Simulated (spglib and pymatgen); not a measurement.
The cell below is in an arbitrary setting: basis, origin, orientation and order of atoms are not standard.

```xyz
16
Lattice="2.6302 -1.2140 9.7545 3.9234 -0.6601 -5.5140 -3.0578 4.5312 1.4741" Properties=species:S:1:pos:R:3 pbc="T T T"
As     3.9410     0.8533     2.1463
As     1.4082     2.5333    -1.6297
Ca     2.3400    -0.0882     5.3372
Ca     2.1918    -0.3593    -0.7008
F      1.7761     1.9940     4.6411
F     -0.3327     2.0488     1.3614
Mg     5.5166    -1.1757     4.3848
Mg     0.7147     2.0128     3.0060
O      2.3785     1.5045     1.8306
O      1.1670     3.0118    -3.2743
O      4.2355    -0.6822    -2.0108
O      4.1787     0.3744     3.7874
O     -0.9510     2.5368     4.1733
O      4.1688    -0.4655     1.0505
O      1.0637     2.8425     7.3430
O      0.3648     1.1950    -1.3379
```

**Question.** What is the symmetry of this crystal? Give space group, standard cell and sites.

**Answer.** Monoclinic, point group m, Pearson symbol mS32; the primitive cell holds 16 atoms. Sites, in one of the equivalent choices of origin:

Space group Cc (No. 9); a = 6.799 Å, b = 9.055 Å, c = 7.207 Å, α = 90.00°, β = 113.51°, γ = 90.00°

| atom | site | symmetry | x | y | z |
|---|---|---|---|---|---|
| Ca | 4a | 1 | 0.4972 | 0.3326 | 0.2424 |
| Mg | 4a | 1 | 0.4962 | 0.0008 | 0.5005 |
| As | 4a | 1 | 0.4971 | 0.6790 | 0.2494 |
| O | 4a | 1 | 0.3171 | 0.5609 | 0.0781 |
| O | 4a | 1 | 0.1113 | 0.2858 | 0.1203 |
| O | 4a | 1 | 0.3832 | 0.2140 | 0.8792 |
| O | 4a | 1 | 0.1747 | 0.0606 | 0.4228 |
| F | 4a | 1 | 0.4948 | 0.0823 | 0.2495 |

Structure: Materials Project mp-558016, relaxed with DFT. Analysis: spglib and pymatgen, 0.01 Å.
